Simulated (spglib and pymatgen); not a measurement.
```cif
data_F4O4Sb4
_chemical_formula_sum 'Sb4 O4 F4'
_space_group_name_H-M_alt 'Pnma'
_space_group_IT_number 62
_space_group_name_Hall '-P 2ac 2n'
_cell_length_a 8.86716
_cell_length_b 4.07475
_cell_length_c 5.48479
_cell_angle_alpha 90.000
_cell_angle_beta 90.000
_cell_angle_gamma 90.000
loop_
_atom_site_label
_atom_site_type_symbol
_atom_site_symmetry_multiplicity
_atom_site_Wyckoff_symbol
_atom_site_fract_x
_atom_site_fract_y
_atom_site_fract_z
_atom_site_occupancy
Sb1 Sb 4 c 0.06997 0.25000 0.21567 1
O1 O 4 c 0.05572 0.75000 0.08959 1
F1 F 4 c 0.26659 0.25000 0.04902 1
```

**Question.** Compute the powder pattern for Cu Kα1 radiation (λ = 1.54056 Å).

**Answer.** Simulated powder pattern, Cu Kα1, λ = 1.54056 Å (kinematic, ideal powder, no thermal factors, no anomalous dispersion; the 30 strongest lines at most, above 1 %, up to 2θ = 90°):

```csv
2θ (°),d (Å),I/Imax (%),hkl
19.01,4.665,24,(101)
20.01,4.434,40,(200)
25.82,3.448,80,(201)
27.24,3.271,100,(011)
29.07,3.069,8.3,(111)
29.75,3.000,36,(210)
32.63,2.742,17,(002)
34.03,2.632,33,(211)
34.20,2.620,6.1,(102)
38.57,2.332,19,(202)
44.02,2.055,33,(401)
44.43,2.037,24,(020)
44.73,2.024,33,(212)
46.60,1.947,21,(410)
49.18,1.851,7.4,(220)
50.96,1.791,6.2,(103)
52.10,1.754,22,(221)
55.00,1.668,9.8,(013)
56.20,1.635,7.9,(022)
58.04,1.588,21,(412)
59.13,1.561,12,(213)
60.27,1.534,9.8,(222)
62.83,1.478,5.5,(600)
64.04,1.453,8.1,(313)
64.33,1.447,20,(421)
69.77,1.347,11,(611)
71.50,1.318,6.4,(031)
73.60,1.286,7.6,(114)
80.17,1.196,5.3,(620)
82.03,1.174,5.3,(232)
```

The structure is the DFT-relaxed one (GGA, GGA+U or r2SCAN) of Materials Project entry mp-7609. Worked out with spglib and pymatgen to 0.01 Å.
